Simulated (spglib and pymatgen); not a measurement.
```cif
data_Br8S18V8
_chemical_formula_sum 'V8 S18 Br8'
_space_group_name_H-M_alt 'P4/nmm :1'
_space_group_IT_number 129
_space_group_name_Hall 'P 4ab 2ab -1ab'
_cell_length_a 10.93904
_cell_length_b 10.93904
_cell_length_c 7.26133
_cell_angle_alpha 90.000
_cell_angle_beta 90.000
_cell_angle_gamma 90.000
loop_
_space_group_symop_operation_xyz
  'x, y, z'
  '-y+1/2, x+1/2, z'
  '-x, -y, z'
  'y+1/2, -x+1/2, z'
  'x+1/2, -y+1/2, -z'
  '-y, -x, -z'
  '-x+1/2, y+1/2, -z'
  'y, x, -z'
  '-x+1/2, -y+1/2, -z'
  'y, -x, -z'
  'x+1/2, y+1/2, -z'
  '-y, x, -z'
  '-x, y, z'
  'y+1/2, x+1/2, z'
  'x, -y, z'
  '-y+1/2, -x+1/2, z'
loop_
_atom_site_label
_atom_site_type_symbol
_atom_site_symmetry_multiplicity
_atom_site_Wyckoff_symbol
_atom_site_fract_x
_atom_site_fract_y
_atom_site_fract_z
_atom_site_occupancy
V1 V 8 j 0.36332 0.13668 0.37772 1
S1 S 8 i 0.28685 0.00000 0.15105 1
S2 S 8 i 0.19352 0.00000 0.39005 1
S3 S 2 c 0.00000 0.50000 0.47990 1
Br1 Br 8 j 0.19801 0.30199 0.28504 1
```

**Question.** List the strongest reflections for Co Kα radiation (λ = 1.79026 Å).

**Answer.** Simulated powder pattern, Co Kα, λ = 1.79026 Å (kinematic, ideal powder, no thermal factors, no anomalous dispersion; the 30 strongest lines at most, above 1 %, up to 2θ = 90°):

```
2θ (°)  I/Imax (%)          hkl
------  ----------  -----------
13.29           57        (110)
14.16          100        (001)
17.02           26        (101)
18.84           68        (200)
28.55           18        (002)
29.99           21        (310)
31.89           42        (301)
34.43           41        (202)
37.30           71        (321)
40.63           34        (330)
41.88         10.0        (312)
43.23           32        (331)
44.51           15        (103)
47.71          9.9        (203)
48.74           12        (213)
49.40           18        (412)
50.59           33  (431)+(501)
52.70          9.8        (303)
54.46           11        (521)
55.15          8.1        (440)
57.07           32  (432)+(502)
58.81          9.2        (600)
60.96           12        (333)
64.97           14        (532)
66.01          9.6        (224)
70.24           13        (523)
71.74           13        (701)
74.94           12        (721)
77.16          8.1        (702)
77.95          7.6  (552)+(712)
```

Structure: Materials Project mp-559911, relaxed with DFT. Analysis: spglib and pymatgen, 0.01 Å.
